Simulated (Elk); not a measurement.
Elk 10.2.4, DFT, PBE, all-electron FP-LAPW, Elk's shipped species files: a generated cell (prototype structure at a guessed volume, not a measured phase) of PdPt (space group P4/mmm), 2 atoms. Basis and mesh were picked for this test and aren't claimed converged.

```yaml
cell: 2.73, 2.73, 3.58 Å; 90, 90, 90°
task: ground state
xctype: 20
swidth: 0.004 Hartree
k mesh (ngridk): 8×8×6
maxscl: 100
rgkmax: 7 (default)
empty states an atom (nempty): 4 (default)
epspot (Hartree): 1e-06 (default)
epsengy (Hartree): 0.0001 (default)
k-points after symmetry: 60
largest_matrix_size: 127
valence_states: 32
```

Settings of this run: mixtype = 3, mixsdb = 5, broydpm = [0.4, 0.15], tefvit = true; 4 threads, 1 BLAS thread.

```tsv
loop	total energy (Hartree)	RMS change in potential
1	-22937.6344772	-
2	-23483.6534645	0.5565364130
3	-23518.2885613	0.6996732920
4	-23512.5056028	0.1731923191
5	-23515.3428836	0.1711606160
6	-23514.1204676	0.1774313781
7	-23513.4070637	0.2065376414
8	-23511.3235389	0.2755473864
9	-23499.1627216	0.5609023292E-01
10	-23494.1592835	0.3855485056E-01
11	-23494.7023295	0.1906391693E-01
12	-23493.4463797	0.5860825411E-02
13	-23493.4007086	0.5661861323E-02
14	-23493.7093658	0.2222309602E-02
…	…	…
51	-23493.9785290	0.3868542104E-04
52	-23493.9743867	0.1790061092E-05
53	-23493.9758593	0.1390155086E-04
54	-23493.9761649	0.1510963911E-04
55	-23493.9774782	0.2554130016E-04
56	-23493.9797810	0.4106643238E-04
57	-23493.9800497	0.4216710101E-04
58	-23493.9805714	0.4428331054E-04
…	…	…
93	-23493.9750246	0.9045889178E-05
94	-23493.9753532	0.1100747983E-04
95	-23493.9758876	0.1447892485E-04
96	-23493.9759469	0.1456912217E-04
97	-23493.9760026	0.1446039504E-04
98	-23493.9753523	0.9555794215E-05
99	-23493.9743580	0.3225197307E-05
100	-23493.9737638	-
```

The run ended without self-consistency in 100 loops.

Question: What should be changed so that self-consistency is reached?

Answer: One answer among several that fit: tefvit = false (default) (18 self-consistent loops), all else kept. Counts are of single runs.
